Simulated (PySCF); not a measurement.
Gas-phase reaction: Si + 3 Cl ⇌ SiCl₃

Energies from PySCF, thermal terms from the rigid-rotor harmonic-oscillator model, ideal gas at 1 bar. Table values come from the NASA 1993 polynomials. After a fit of one offset per element over all species, the range-separated, M06-2X, PBE0/def2-QZVP and CCSD(T)/def2-TZVPP enthalpies, where run, lie to one side of the table for SiCl₃ (+68 kJ/mol): a fault of the table's entry, another state or a shared error of the levels is possible; this was not checked at source. † marks an energy on the PBE0/def2-TZVP geometry and frequencies; other levels use their own. MP2 and CCSD(T) freeze the core. 6-31G* has spherical d functions here. Open shells (unrestricted): Si (multiplicity 3, electronic degeneracy 9), Cl (multiplicity 2, electronic degeneracy 6), SiCl₃ (multiplicity 2). Spin-orbit splitting is ignored; it lowers the true energy and changes the entropy of Si, Cl. B3LYP is the form with VWN-RPA correlation. For this reaction the table lies outside the span of B3LYP, CCSD(T), M06-2X, MP2, PBE0, r2SCAN, ωB97M-V, ωB97X-V in their largest bases here; which side is off was not settled. MP2 isn't extrapolated to the basis-set limit; its ΔH°(298 K) is -1055.6 kJ in def2-SVP and -1164.4 kJ in def2-TZVPP. CCSD(T) isn't extrapolated to the basis-set limit; its ΔH°(298 K) is -999.3 kJ in def2-SVP and -1091.2 kJ in def2-TZVPP. The harmonic model lacks anharmonicity and excited electronic states, which grow with temperature; levels with a mode under 35 cm⁻¹ are left out. The table's entry may be an old estimate for SiCl₃ (not checked at source).

```csv
level,"ΔH°(298 K), kJ",minus table,"ΔG°(800 K), kJ"
table,-1204.3,-,-924.2
B3LYP/6-31G*,-1049.1,155.2,-765.4
CCSD(T)/def2-TZVPP†,-1091.2,113.1,-806.3
HF/6-31G*,-777.5,426.8,-490.0
HF/def2-TZVP†,-838.9,365.4,-554.0
M06-2X/def2-TZVP†,-1164.6,39.7,-879.7
MP2/def2-SVP†,-1055.6,148.7,-770.7
PBE0/def2-QZVP†,-1152.9,51.4,-868.0
PBE0/def2-TZVP,-1152.4,51.9,-867.5
LDA/def2-TZVP†,-1344.7,-140.4,-1059.8
ωB97M-V/def2-TZVP†,-1159.1,45.2,-874.3
```
